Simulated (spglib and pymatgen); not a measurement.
# CrPtO$_{2}$: a form to analyse

CrPtO$_{2}$: trigonal, a = 2.9277 Å, b = 2.9277 Å, c = 18.1858 Å, α = 90.00°, β = 90.00°, γ = 120.00°.

Compute d for (-1 2 -1) and (3 -1 1) and their interplanar angle.

d(-1 2 -1) = 1.459 Å, d(3 -1 1) = 0.957 Å, angle between normals 109.3°; both lie in the zone [1 -2 -5].

Give the spacings of the planes (1 3 -2) and (233) and the angle between them.

d(1 3 -2) = 0.701 Å, d(233) = 0.579 Å, angle between normals 13.7°; both lie in the zone [15 -7 -3].

Compute d for (-1 2 -1) and (0 -1 1) and their interplanar angle.

d(-1 2 -1) = 1.459 Å, d(0 -1 1) = 2.511 Å, angle between normals 150.0°; both lie in the zone [111].

Structure: Materials Project mp-755584, relaxed with DFT. (spglib and pymatgen; tolerance 0.01 Å.)
